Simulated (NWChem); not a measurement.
System: C$_{2}$H$_{7}$FSi; SMILES C[SiH2]CF

The following NWChem deck was run.

```
start job
memory heap 200 mb stack 900 mb global 1100 mb
geometry units angstroms noautosym nocenter noautoz
  C     -1.012204     1.563646     0.125163
  Si     0.616685     0.652696    -0.141205
  C      0.409882    -1.162301     0.429523
  F     -0.669456    -1.724920    -0.262481
  H     -1.241048     1.663344     1.205450
  H     -0.994545     2.577522    -0.321425
  H     -1.831667     0.985982    -0.348270
  H      0.987094     0.650158    -1.600265
  H      1.745325     1.273721     0.644241
  H      0.206595    -1.219015     1.524382
  H      1.324798    -1.767492     0.235286
end
basis spherical
  C library def2-svp
  Si library def2-svp
  F library def2-svp
  H library def2-svp
end
dft
  xc pbe0
  iterations 150
end
cosmo
  do_cosmo_smd true
  solvent dioxane
end
task dft energy
```

Geometry: optimised at PBE-D3(BJ)/def2-SVP. Solvent: 1,4-dioxane.

Level: PBE0/def2-SVP with SMD (1 M gas to 1 M solution), gas-phase geometry. Reactions with the solvent are ignored.

Question: What results follow from this input? (PBE0/def2-SVP, SMD on the gas-phase geometry.) Quantities: solvation free energy (kcal/mol); cavity-dispersion-structure term (kcal/mol); dipole in solution (D).

Answer: 
```
Item                                         Result
-------------------------------------------  ------
solvation free energy (kcal/mol)               -0.6
cavity-dispersion-structure term (kcal/mol)     1.1
dipole in solution (D)                         1.61
```
